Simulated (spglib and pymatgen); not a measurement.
Space group Ima2 (No. 46); a = 9.8787 Å, b = 8.5164 Å, c = 5.1014 Å, α = β = γ = 90.00°

```
atom  site  symmetry       x       y       z
----  ----  --------  ------  ------  ------
Si      8c         1  0.0930  0.1494  0.0004
O       8c         1  0.0610  0.2872  0.2090
O       4a       ..2  0.0000  0.0000  0.0623
O       4b       m..  0.2500  0.0980  0.0245
```

Task: Which lines does a powder of this crystal give with Cu Kα radiation (λ = 1.54184 Å)?

Result: Simulated powder pattern, Cu Kα, λ = 1.54184 Å (kinematic, ideal powder, no thermal factors, no anomalous dispersion; the 30 strongest lines at most, above 1 %, up to 2θ = 90°):

```
2θ (°)  I/Imax (%)    hkl
------  ----------  -----
13.73          100  (110)
17.96           25  (200)
20.29           64  (011)
20.86          4.9  (020)
27.22          2.9  (211)
27.66          2.2  (220)
28.77           26  (121)
29.07           27  (310)
35.18          7.7  (002)
36.21          7.1  (031)
37.93          3.8  (112)
38.82          7.9  (321)
40.70          2.1  (231)
42.31          2.2  (420)
47.23          3.3  (510)
48.88          2.7  (132)
52.27          5.0  (431)
54.37          3.2  (341)
55.07          3.3  (013)
55.84          2.4  (600)
56.28          3.6  (042)
59.26          3.2  (123)
63.80          2.5  (033)
65.56          2.8  (323)
68.39          3.9  (631)
72.66          3.5  (352)
73.03          2.7  (721)
77.46          2.0  (343)
83.30          2.7  (642)
89.83          2.2  (633)
```

Structure: Materials Project mp-555251, relaxed with DFT. (spglib and pymatgen; tolerance 0.01 Å.)
